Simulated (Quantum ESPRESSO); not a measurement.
Field gradients of Cs2NaSbBr6 from a PBE PAW density (pw.x of a modified build of Quantum ESPRESSO, JTH datasets) with the all-electron reconstruction of Petrilli and co-workers, 30 Ha, k-mesh 4×4×4 through Γ:

```yaml
crystal:
  lattice:
    - [0.00000, 5.77670, 5.77670]
    - [5.77670, 0.00000, 5.77670]
    - [5.77670, 5.77670, 0.00000]
  atoms:
    - { symbol: Cs, position: [0.75000, 0.75000, 0.75000] }
    - { symbol: Cs, position: [0.25000, 0.25000, 0.25000] }
    - { symbol: Na, position: [0.50000, 0.50000, 0.50000] }
    - { symbol: Sb, position: [0.00000, 0.00000, 0.00000] }
    - { symbol: Br, position: [0.75579, 0.24421, 0.24421] }
    - { symbol: Br, position: [0.24421, 0.75579, 0.75579] }
    - { symbol: Br, position: [0.24421, 0.75579, 0.24421] }
    - { symbol: Br, position: [0.75579, 0.24421, 0.75579] }
    - { symbol: Br, position: [0.24421, 0.24421, 0.75579] }
    - { symbol: Br, position: [0.75579, 0.75579, 0.24421] }
```
Geometry: a computed entry of the Materials Project; it was not checked against measured cells. It is Cs2NaSbBr6 in Fm-3m; whether this form has been observed was not checked. Stability against distortions was not tested.

Vzz is the sum of three terms, each taken along its main axis: the smooth valence density, the ions (nucleus and frozen core) with the augmentation charges of all other spheres, and the all-electron minus smooth density in the atom's own sphere. The split hangs on the datasets.  Cores are frozen. Against all-electron runs on small test molecules, this scheme's |Vzz| missed by −5 % on Br.

```tsv
site	smooth valence density	ions and other spheres	own sphere	Vzz (a.u.)
Br (atoms 5, 6, 7, 8, 9, 10)	-0.060	0.126	(withheld)	(withheld)
```

Task: Fill in the missing entries.

Result: 
- Br (atoms 5, 6, 7, 8, 9, 10), own sphere: 2.477
- Br (atoms 5, 6, 7, 8, 9, 10), Vzz (a.u.): 2.543
